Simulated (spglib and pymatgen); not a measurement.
```cif
data_Cr2Ge6Nd2
_chemical_formula_sum 'Nd2 Cr2 Ge6'
_space_group_name_H-M_alt 'P63/mmc'
_space_group_IT_number 194
_space_group_name_Hall '-P 6c 2c'
_cell_length_a 6.16528
_cell_length_b 6.16528
_cell_length_c 5.75009
_cell_angle_alpha 90.000
_cell_angle_beta 90.000
_cell_angle_gamma 120.000
loop_
_atom_site_label
_atom_site_type_symbol
_atom_site_symmetry_multiplicity
_atom_site_Wyckoff_symbol
_atom_site_fract_x
_atom_site_fract_y
_atom_site_fract_z
_atom_site_occupancy
Nd1 Nd 2 d 0.66667 0.33333 0.25000 1
Cr1 Cr 2 a 0.00000 0.00000 0.00000 1
Ge1 Ge 6 h 0.19236 0.38473 0.25000 1
```

**Question.** Compute the powder pattern for Cu Kα radiation (λ = 1.54184 Å).

**Answer.** Simulated powder pattern, Cu Kα, λ = 1.54184 Å (kinematic, ideal powder, no thermal factors, no anomalous dispersion; the 30 strongest lines at most, above 1 %, up to 2θ = 90°):

```csv
2θ (°),I/Imax (%),hkl
22.73,4.1,(1 0 -1 1)
28.97,21,(1 1 -2 0)
31.11,30,(0002)
33.57,11,(2 0 -2 0)
35.46,21,(1 0 -1 2)
37.13,100,(2 0 -2 1)
44.92,5.2,(2 1 -3 0)
46.42,31,(2 0 -2 2)
47.76,13,(2 1 -3 1)
51.34,2.4,(3 0 -3 0)
53.93,6.6,(3 0 -3 1)
59.36,25,(2 0 -2 3)
60.02,17,(2 2 -4 0)
64.86,6.2,(0004)
65.04,3.8,(3 1 -4 1)
67.38,4.7,(2 1 -3 3)
69.15,11,(2 2 -4 2)
71.69,6.8,(3 1 -4 2)
72.47,2.7,(3 0 -3 3)
72.56,2.8,(1 1 -2 4)
72.73,9.9,(4 0 -4 1)
75.05,2.2,(2 0 -2 4)
78.01,1.6,(3 2 -5 0)
79.10,3.7,(4 0 -4 2)
82.28,2.0,(3 1 -4 3)
82.36,1.5,(2 1 -3 4)
82.85,2.8,(4 1 -5 0)
84.93,2.1,(4 1 -5 1)
86.33,8.5,(3 2 -5 2)
89.47,6.0,(4 0 -4 3)
```

The structure is the DFT-relaxed one (GGA, GGA+U or r2SCAN) of Materials Project entry mp-13008. Worked out with spglib and pymatgen to 0.01 Å.
